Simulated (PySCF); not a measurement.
Gas-phase reaction: Al(OH)3 + 3 N = AlOH + NH2 + 2 NO

Method: PySCF energies plus ideal-gas RRHO corrections (1 bar). S°(298 K) at PBE0/def2-TZVP differs from the NASA 1993 table for AlOH (+24 J/mol/K); whether the harmonic model or the table's entry is off was not settled. † marks an energy on the PBE0/def2-TZVP geometry and frequencies; other levels use their own. Open shells (unrestricted): N (multiplicity 4), NH2 (multiplicity 2), NO (multiplicity 2, electronic degeneracy 4); the rest are closed-shell singlets. Spin-orbit splitting is ignored; it lowers the true energy and changes the entropy of NO. B3LYP is the form with VWN-RPA correlation. Al(OH)3: computed as isolated molecules; such fragments, hydroxides, amides, oligomers or adducts are transient or little studied in the gas. The harmonic model lacks anharmonicity and excited electronic states, which grow with temperature; levels with a mode under 35 cm⁻¹ are left out. Soft modes under 120 cm⁻¹ make the harmonic entropy rough for AlOH.

```
level               ΔE electronic, kJ  ΔH°(298 K), kJ  ΔS°(298 K), J/K  ΔG°(1400 K), kJ
------------------  -----------------  --------------  ---------------  ---------------
B3LYP/def2-TZVP†                 -325            -326               93             -427
BLYP/def2-TZVP†                  -418            -419               93             -520
M06-2X/def2-TZVP†                -235            -236               93             -336
PBE/def2-TZVP†                   -430            -431               93             -532
PBE0/def2-SVP†                   -328            -329               93             -429
PBE0/def2-TZVP                   -300            -301               93             -402
r2SCAN/def2-TZVP†                -243            -244               93             -345
ωB97X-V/def2-TZVP†               -305            -306               93             -406
```
ΔH° is lowest at PBE/def2-TZVP† and highest at M06-2X/def2-TZVP†. No reference value is set beside these.
